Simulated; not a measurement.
The lowest singlet and triplet of C2H2 (SMILES [C]=C); geometries from B3LYP-D3(BJ)/def2-TZVP, each state relaxed from the structure named, with no frequency check.
Singlet (charge 0, multiplicity 1):
```xyz
4

C      0.81633    -0.00915    -0.00005
C     -0.47443     0.00532     0.00003
H     -1.01517     0.94869    -0.00061
H     -1.03619    -0.92569     0.00075
```
Triplet (charge 0, multiplicity 3):
```csv
atom,x (Å),y (Å),z (Å)
C,0.8289,-0.0094,0.0001
C,-0.4801,0.0054,0.0000
H,-1.0358,0.9448,-0.0006
H,-1.0569,-0.9211,0.0004
```

A positive gap puts the triplet lower; no zero-point energy. U- takes an unrestricted singlet (broken symmetry where lower, unprojected). The triplet is unrestricted in single-reference levels. Active spaces average the two states.

Cores are frozen in the correlated methods.

The values were computed with an electronic-structure code. Values without a source in brackets are computed.

Predict the gap E(singlet) − E(triplet), adiabatic from U-MP2/cc-pVTZ (spin-contaminated).

-200 kJ/mol
